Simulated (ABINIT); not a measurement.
# How far to go with the SCF threshold: MgB2 (P6mm, 3 atoms in the cell)

```
CELL_PARAMETERS angstrom
      1.55272    -2.68940     0.00000
      1.55272     2.68940     0.00000
      0.00000     0.00000     3.53760
ATOMIC_POSITIONS crystal
  Mg 0.00000 0.00000 0.01413
  B  0.33333 0.66667 0.50000
  B  0.66667 0.33333 0.50000
```

Level of theory: PBEsol, PAW (JTH v2.0 PBE PAW, files made for PBE) (plane waves; ABINIT).

Base settings: pseudos = [Mg.GGA_PBE-JTH.xml, B.GGA_PBE-JTH.xml]; ecut = 40 Ry; pawecutdg = 80 Ry; ixc = -116133; occopt = 3; tsmear = 0.1 eV; ngkpt = 6 6 5; nshiftk = 1; shiftk = 0 0 0; potentials = JTH v2.0 PBE PAW.

In this ladder: tolvrs = default.

The mesh stays at the base's, so the ladder's end is converged at best in this setting alone.

These are the values that this program gave, and no reference: the one-centre exchange-correlation terms come from a truncated expansion.

The count of work is k-points × plane waves × bands × iterations; it is no time. 

The starting cell has typed, rounded lattice constants, without a prior relaxation at this level. Its lattice was rescaled by up to half a per cent. One atom was moved a little off its site on purpose. In the base run, with a pressure of about -5 GPa the cell is away from its equilibrium volume at this level. Without a gap this mesh is coarse (it stands for a supercell whose shortest vector is 18 Å).

```csv
toldfe,pressure (GPa),largest difference of a force vector from the last step's (eV/Å),count of work / last
0.0037 Ha,-3.42,0.009,0.22
0.00037 Ha,-5.40,0.005,0.26
3.7e-05 Ha,-5.37,0.001,0.30
3.7e-06 Ha,-5.46,0.000,0.35
3.7e-07 Ha,-5.46,0.000,0.35
3.7e-08 Ha,-5.46,0.000,0.35
3.7e-09 Ha,-5.45,0.000,0.39
3.7e-10 Ha,-5.45,0.000,0.48
3.7e-12 Ha,-5.45,0.000,0.57
3.7e-14 Ha,-5.45,0.000,1.0
```

Coarsest toldfe that holds the pressure within 1 GPa of the last step, with all finer ones: 0.00037 Ha, at 0.26 of the last step's count of work; the step before is off by 2.0 GPa.
